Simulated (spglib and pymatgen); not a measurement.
# KBiF₄ structure problem

Consider the following.

```cif
data_Bi4F16K4
_chemical_formula_sum 'K4 Bi4 F16'
_space_group_name_H-M_alt 'P 1'
_space_group_IT_number 1
_cell_length_a 8.37574
_cell_length_b 8.37574
_cell_length_c 8.37574
_cell_angle_alpha 60.000
_cell_angle_beta 60.000
_cell_angle_gamma 60.000
loop_
_space_group_symop_operation_xyz
  'x, y, z'
loop_
_atom_site_label
_atom_site_type_symbol
_atom_site_fract_x
_atom_site_fract_y
_atom_site_fract_z
_atom_site_occupancy
K1 K 0.62500 0.62500 0.62500 1
K2 K 0.12500 0.62500 0.62500 1
K3 K 0.62500 0.62500 0.12500 1
K4 K 0.62500 0.12500 0.62500 1
Bi1 Bi 0.12500 0.12500 0.12500 1
Bi2 Bi 0.62500 0.12500 0.12500 1
Bi3 Bi 0.12500 0.12500 0.62500 1
Bi4 Bi 0.12500 0.62500 0.12500 1
F1 F 0.50000 0.50000 0.50000 1
F2 F 0.75000 0.75000 0.75000 1
F3 F 0.78180 0.21820 0.21820 1
F4 F 0.46820 0.03180 0.46820 1
F5 F 0.21820 0.78180 0.78180 1
F6 F 0.03180 0.46820 0.03180 1
F7 F 0.21820 0.78180 0.21820 1
F8 F 0.46820 0.46820 0.03180 1
F9 F 0.78180 0.21820 0.78180 1
F10 F 0.03180 0.03180 0.46820 1
F11 F 0.21820 0.21820 0.78180 1
F12 F 0.03180 0.46820 0.46820 1
F13 F 0.78180 0.78180 0.21820 1
F14 F 0.46820 0.03180 0.03180 1
F15 F 0.25000 0.25000 0.25000 1
F16 F 0.00000 0.00000 0.00000 1
```

Determine the space group and list the independent atoms.

Cubic, point group m-3m, Pearson symbol cF96; the primitive cell holds 24 atoms. Sites, in one of the equivalent choices of origin:

Space group Fd-3m, origin choice 1 (No. 227); a = b = c = 11.845 Å, α = β = γ = 90.00°

```
atom  site  symmetry       x       y       z
----  ----  --------  ------  ------  ------
K      16c      .-3m  0.1250  0.1250  0.1250
Bi     16d      .-3m  0.6250  0.6250  0.6250
F       8a      -43m  0.0000  0.0000  0.0000
F      48f      2.mm  0.0000  0.0000  0.2818
F       8b      -43m  0.5000  0.5000  0.5000
```

Coordinates from mp-581857 of the Materials Project (computed, not measured). By spglib and pymatgen, symprec 0.01 Å.
